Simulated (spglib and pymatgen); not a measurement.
Ba2NiMoO6: cubic, a = 8.1844 Å, b = 8.1844 Å, c = 8.1844 Å, α = 90.00°, β = 90.00°, γ = 90.00°.

Question: Compute d for (1 0 -1) and (001) and their interplanar angle.

Answer: d(1 0 -1) = 5.787 Å, d(001) = 8.184 Å, angle between normals 135.0°; both lie in the zone [0 -1 0].

Question: Give the spacings of the planes (-2 3 2) and (-1 3 3) and the angle between them.

Answer: d(-2 3 2) = 1.985 Å, d(-1 3 3) = 1.878 Å, angle between normals 18.9°; both lie in the zone [3 4 -3].

Question: Compute d for (123) and (-1 2 0) and their interplanar angle.

Answer: d(123) = 2.187 Å, d(-1 2 0) = 3.660 Å, angle between normals 69.0°; both lie in the zone [-6 -3 4].

Coordinates from mp-552567 of the Materials Project (computed, not measured). (spglib and pymatgen; tolerance 0.01 Å.)
